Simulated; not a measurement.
# A failed many-body run on Rb2CdSe2O6 (R-3m)

Aim: the lowest exciton of Rb2CdSe2O6 (R-3m). The first input has a fault.

Method: Bethe-Salpeter equation with static RPA screening on PBE, plane waves, PAW; PAW set soft_1.

## (1) The structure

The structure is trigonal, space group R-3m (No. 166). The conventional cell has a = 5.750 Å, b = 5.750 Å, c = 19.669 Å, α = 90.00°, β = 90.00°, γ = 120.00°. Nearest to Rb lie 9 O at 2.94 to 3.09 Å. Nearest to Cd lie 6 O at 2.34 Å. Nearest to Se lie 3 O at 1.72 Å. Nearest to O lie 1 Se at 1.72 Å and 1 Cd at 2.34 Å and 3 Rb at 2.94 to 3.09 Å. Farther neighbours and most contacts between anions are not listed.

Geometry: measured cell, ions relaxed with PBE. The runs that relaxed it are not among those shown. The default PAW set here is soft_1. Its files were made with PBE.

## (2) First try

input.yaml reads:

```yaml
crystal:
  lattice:
    - [2.87515, 1.6599686265, 6.5561666667]
    - [-2.87515, 1.6599686265, 6.5561666667]
    - [0.0, -3.3199372529, 6.5561666667]
  atoms:
    - { symbol: Rb, position: [0.8022665693, 0.8022665693, 0.8022665693] }
    - { symbol: Rb, position: [0.1977334307, 0.1977334307, 0.1977334307] }
    - { symbol: Cd, position: [0.0, 0.0, 0.0] }
    - { symbol: Se, position: [0.6258540386, 0.6258540386, 0.6258540386] }
    - { symbol: Se, position: [0.3741459614, 0.3741459614, 0.3741459614] }
    - { symbol: O, position: [0.7448088786, 0.27651698, 0.7448088786] }
    - { symbol: O, position: [0.7448088786, 0.7448088786, 0.27651698] }
    - { symbol: O, position: [0.27651698, 0.7448088786, 0.7448088786] }
    - { symbol: O, position: [0.2551911214, 0.72348302, 0.2551911214] }
    - { symbol: O, position: [0.72348302, 0.2551911214, 0.2551911214] }
    - { symbol: O, position: [0.2551911214, 0.2551911214, 0.72348302] }
kpoints:
  mp_grid: { grid: [2, 2, 2] }
hamiltonian:
  xc: pbe
  pseudopotentials: { kind: paw, paw: { folder: soft_1 } }
scf:
  occupations: { method: fixed }
gw:
  n_empty_bands: 198
  ecut_chi: 60
  qp_bands: [v3, c3]
  qp_kpoints: band_edges
  screening: { model: contour_deformation }
  bse: { transition_bands: [v3, v1] }
```

Launch:

```sh
$ dft run input.yaml --threads 2 --pin off --max-ram 92160MiB --backend cpu --events-out ev --progress --plain --runs-dir out
```

Numbers of over 12 decimals in the logs are rounded to 6 here.

The log of the run:

```text
Error: inconsistent input (gw.bse.transition_bands): [v3, v1] must straddle the occupied bands, of which v1 is the highest — the excitonic basis needs ≥ 1 valence and ≥ 1 conduction band; widen the window across the gap
```

The job ended after 0.12 s (2 threads of AMD EPYC 7R13 (Zen 3), shared host; peak memory 0.079 GiB).

**Diagnosis.**

The run ended with an error.

The program's message: “Error: inconsistent input (gw.bse.transition_bands): [v3, v1] must straddle the occupied bands, of which v1 is the highest — the excitonic basis needs ≥ 1 valence and ≥ 1 conduction band; widen the wi …”

The fault: exciton window without empty bands. An electron-hole pair needs filled and empty bands in the window.

## (3) A better input

Light makes an electron and a hole together. The Bethe-Salpeter equation adds their screened attraction and their exchange, in a window of bands around the gap. The screening is rebuilt for this mesh, statically, with 305 empty bands and 150 eV, which need not match the G0W0 run that gave the shift.

Changes to input.yaml since step 2:

```diff
@@ -18,3 +18,3 @@
 kpoints:
-  mp_grid: { grid: [2, 2, 2] }
+  mp_grid: { grid: [4, 4, 4] }
 hamiltonian:
@@ -25,7 +25,14 @@
 gw:
-  n_empty_bands: 198
-  ecut_chi: 60
-  qp_bands: [v3, c3]
-  qp_kpoints: band_edges
-  screening: { model: contour_deformation }
-  bse: { transition_bands: [v3, v1] }
+  n_empty_bands: 305
+  ecut_chi: 150
+  qp_bands: [v1, c1]
+  qp_kpoints: []
+  bse:
+    transition_bands: [v18, c7]
+    qp_source: scissors
+    spin: both
+    broadening: 0.15
+    e_max: 12
+    de: 0.1
+    n_excitons: 12
+    scissors: 1.865
```

Launch:

```sh
$ dft run input.yaml --threads 2 --pin off --max-ram 92160MiB --backend cuda --events-out ev --progress --plain --runs-dir out --devices 1 --max-vram 13GiB
```

The log of the run:

```text
GPUs: using 1 of 1 available (devices: 1).
[...]
device memory: the entry about to start is reckoned to put 3.1 GiB on a device that reports 46.2 GiB free (of which the cap on the GPU budget leaves the run 13.0 GiB)
GPU FFT provider: cuFFT
GPU libraries: cuBLAS 13.8.2, cuFFT 12.4.0, cuSOLVER 12.3.4
Crystal: 11 atoms, lattice volume = 187.742 Å³
Basis set: ecut = 420 eV, 3717 PW (Γ)
Bands: 64, of which v1, the nominal top of the filled ones, is band 53 counted from 1 (52 counted from 0)
Symmetry: 12 space group operations
[...]
k-points: 13 of 64
[...]
GPU buffer pool allocated for 125000 grid points (all kernels)
GPU transforms: local potential and band sums: pruned to the plane-wave sphere, on 50×50×50
[...]
SCF iter   1: F=—  HF=-29140.416191 eV  |F-HF|=—  |Δ(HF+E_count)|=         —  Δρ=8.31e-2  dr2=2.58e1  ethr=3.10e-3  ⟨swp⟩=4.8  Hψ=2667  notcnv=0  defer=100
[...]
no quasiparticle row is asked (gw.qp_kpoints: []): no self-energy is formed
--- BSE, the full Hamiltonian: transition bands 36..60 (1-based), QP source scissors Δ = 1.8650 eV, η = 0.1500 eV ---
  direct gap over the transition bands E_g = 5.8922 eV
  independent-particle ε₂ (isotropic): the first peak in photon energy that reaches 0.5 of the largest value on the photon grid stands at 6.9000 eV
  singlet: D = 8064 transitions (at most N_k N_v N_c = 64·18·7), matrices of 86.74 MB by symmetry, their asymmetry as assembled 2.19e-13
    solver: dense (8064 poles)
    ε₂ (isotropic): the first peak in photon energy that reaches 0.5 of the largest value on the photon grid stands at 5.1000 eV
    lowest excitons Ω (binding E_g − Ω): Ω1 = 4.8865 eV (1.0057 eV) Ω2 = 4.8865 eV (1.0057 eV) Ω3 = 4.9045 eV (0.9878 eV)
  triplet (exchange-off; dark — its exciton energies are the physical product): D = 8064 transitions (at most N_k N_v N_c = 64·18·7), matrices of 86.74 MB by symmetry, their asymmetry as assembled 2.19e-13
    solver: dense (8064 poles)
[...]
[key lines of the parts left out:]
SCF converged after 11 iterations
Free energy (F): -29131.121936 eV
Fermi energy:    5.612632 eV
```

It took 80 s on 1 × NVIDIA H100 80GB HBM3 (shared by 6 runs) with 2 threads; peak memory 3 GiB.

Numbers from this step:

```yaml
rpa_eps_infinity_on_this_mesh_eigenvalues: 2.656, 3.314, 3.314
lowest_singlet_exciton: 4.887 eV
binding_of_the_lowest_state_below_the_direct_gap: 1.006 eV
first_strong_exciton_over_a_fiftieth_of_the_strongest_listed: 4.887 eV
direct_gap_of_the_transition_levels: 5.892 eV
transitions_in_the_window: 8064
lowest_triplet_exciton: 4.075 eV
triplet_binding: 1.818 eV
```

The binding is 1.7 times the screened Coulomb term of one mesh cell (0.58 eV), so it is not shown settled.

The lowest singlet stands at 4.887 eV, 1.006 eV under the least direct gap on its mesh.

## (4) Results

```yaml
first_try: refused after 0.12 s
better_run: lowest singlet 4.89 eV (4×4×4 mesh, bands v18 to c7, scissors 1.865 eV, screening to 150 eV, broadening 0.15 eV)
```

**Reading.** Without the fault the step runs. The lowest singlet lies at 4.887 eV, 1.006 eV below the direct gap of 5.892 eV and is weakly allowed. A d shell, filled or nearly so, lies near the gap. One-shot GW converges very slowly in bands there, not always from below, and on a semilocal start the gap tends to come out low; starts rich in exact exchange can overshoot instead. The many-body steps are scalar-relativistic: spin-orbit coupling is not in them.

[Paths, hosts, dates, memory and timing lines, banners, echoed tables and standing remarks are left out of the program output.]

[Logs are printed without paths, hosts, clocks, repeated set-up lines and the standing remarks that a program may print on its own settings, such as how far it seeks lower states.]

[Runs of the session that timed out or met a known fault of the program may be left out.]

[Cells called generated may have been cut or substituted from an entry of the Crystallography Open Database or the Materials Project.]

[Hosts, paths, dates, database ids (printed as entryN), source tags and the programs' standing remarks are cut or masked in the printed files.]
